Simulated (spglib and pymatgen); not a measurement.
Rb$_{3}$TlF$_{6}$: one structure

Rb₃TlF₆: tetragonal, a = 7.0001 Å, b = 7.0001 Å, c = 9.8069 Å, α = 90.00°, β = 90.00°, γ = 90.00°.

Compute d for (-1 3 3) and (121) and their interplanar angle.

d(-1 3 3) = 1.833 Å, d(121) = 2.982 Å, angle between normals 43.3°; both lie in the zone [-3 4 -5].

Give the spacings of the planes (122) and (-1 1 3) and the angle between them.

d(122) = 2.639 Å, d(-1 1 3) = 2.728 Å, angle between normals 53.4°; both lie in the zone [4 -5 3].

Compute d for (0 -2 3) and (2 -2 1) and their interplanar angle.

d(0 -2 3) = 2.389 Å, d(2 -2 1) = 2.400 Å, angle between normals 49.7°; both lie in the zone [232].

Coordinates from mp-7615 of the Materials Project (computed, not measured). Worked out with spglib and pymatgen to 0.01 Å.
